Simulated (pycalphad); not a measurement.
All values are pycalphad results on the COST 507 light-alloy database (1999) (1 atm), not direct measurements. No gas phase is included, though pure Mg would boil below 1650 K. The database dates from 1999; later assessments differ in places, in temperatures and in the compounds included. Not assessed as a whole: an extrapolation from subsystems, which can miss ternary compounds. Kinetics are ignored, which matters at the lower temperatures.

# Al-7.767Cu-0.9394Cr-4.589Mg (wt.%): equilibrium cooling sequence

| T (K) | phases above | phases below |
|---|---|---|
| 1050.8 | liquid | AL11CR2 + liquid |
| 971.8 | AL11CR2 + liquid | AL11CR2 + AL13CR2 + liquid |
| 971.5 | AL11CR2 + AL13CR2 + liquid | AL13CR2 + liquid |
| 888.3 | AL13CR2 + liquid | AL13CR2 + fcc + liquid |
| 780 ± 1 | AL13CR2 + fcc + liquid | AL13CR2 + fcc + SPHASE |
| 527.3 | AL13CR2 + fcc + SPHASE | AL13CR2 + fcc + SPHASE + TAU |

Changes were sought between steps of 50 K, so a narrower field can be missed.

Database names, with the compositions (at.%) that they take in these runs: AL11CR2: Al 85 Cr 15; AL13CR2: Al 87 Cr 13; SPHASE: Al 50 Cu 25 Mg 25; TAU: Al 49-51 Mg 39 Cu 10.
